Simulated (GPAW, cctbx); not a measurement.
## What do these deviations say about the bonding?

(ZnSe)1(CuBr)1, Pmm2 (no. 25), a = 4.0561 Å, b = 4.1663 Å, c = 5.7254 Å, α = 90.00°, β = 90.00°, γ = 90.00°.

```
atom  mult.    x    y       z
 Br1      1    0  1/2  0.7545
 Se1      1  1/2    0  0.2605
 Zn1      1    0    0  0.0327
 Cu1      1  1/2  1/2  0.4522
```

The cell is a (ZnSe)1(CuBr)1 superlattice along [001] of the zinc-blende type, started at the mean lattice constant and relaxed freely, with no substrate.

Absolute values of the static structure factors of the conventional cell from DFT (PBE, GPAW) against free spherical atoms, in electrons:

```csv
hkl,d (Å),free atoms,crystal
001,5.725,12.85,12.96
010,4.166,0.10,0.14
100,4.056,1.84,1.60
011,3.369,74.07,74.15
101,3.310,80.60,80.69
110,2.906,7.53,7.81
002,2.863,16.27,16.50
111,2.591,13.06,13.07
012,2.359,20.85,20.94
102,2.339,24.41,24.37
```

**Question.** Which way does charge move, and which reflections show it best?

Project each element's phase sum on the total phase. |F| rises if density moves to atoms that scatter in phase and falls if it moves to atoms that scatter against it; the rule is for low angles, since changes of shape take over beyond. Where all elements are in phase the terms compete, and the compactness of the donor's and the acceptor's density matters too.

| hkl | Br in phase | Se in phase | Zn in phase | Cu in phase | change (e) | (%) |
| --- | --- | --- | --- | --- | --- | --- |
| 001 | -1.0 | +1.0 | +0.2 | +0.3 | +0.11 | +0.9 |
| 010 | +1.0 | -1.0 | -1.0 | +1.0 | +0.04 | - |
| 100 | +1.0 | -1.0 | +1.0 | -1.0 | -0.24 | -13.1 |
| 011 | +0.8 | +0.7 | +0.8 | +0.4 | +0.09 | +0.1 |
| 101 | +0.8 | +0.8 | +0.5 | +0.8 | +0.09 | +0.1 |
| 110 | +1.0 | +1.0 | -1.0 | -1.0 | +0.29 | +3.8 |
| 002 | +0.9 | +0.9 | -1.0 | -0.4 | +0.23 | +1.4 |
| 111 | +1.0 | -1.0 | +0.4 | +0.1 | 0.00 | 0.0 |

Low-angle reflections that set elements apart and change by more than 0.05 e: 001, 100, 110 and 002 (111 hardly moves and tells little). The signs fit a gain of density on Br and Se and a loss on Zn and Cu. The best witness is 100, -13.1 %, where Se enters with -1.0. The real-space density agrees: Voronoi charges Br -0.11, Se -0.23, Zn +0.28, Cu +0.05 e. The shortest bond, Se–Cu, has Δρ = +0.10 e/Å³ at its midpoint, a covalent bond charge. Limits: no Hubbard U on Cu.

Wall times of the underlying runs (ZnCuSeBr), on shared hosts:

| program | run | level | atoms | k-mesh | cutoff | hardware | wall time |
| --- | --- | --- | --- | --- | --- | --- | --- |
| GPAW | relaxation | PBE | 4 | 6×6×4 | 570 eV | 4 MPI ranks of AMD EPYC 7R43 (Zen 3) | 3.2 min |
| GPAW | SCF and density | PBE | 4 | 6×6×5 | 450 eV | 4 MPI ranks of AMD EPYC 7R43 (Zen 3) | 12 s |
| cctbx | structure factors | – | – | – | – | 1 thread of AMD EPYC 7R43 (Zen 3) | 0.25 s |

Each time is that of one step. Some steps read the files of earlier runs, which need not all be listed here.

[Outputs are excerpts: Python notices, other lines and further rows are left out; steps that failed or that the build refused (PBEsol, TPSS) are not shown.]

[Logs are printed without paths, hosts, clocks, repeated set-up lines and the standing remarks that a program may print on its own settings, such as how far it seeks lower states.]
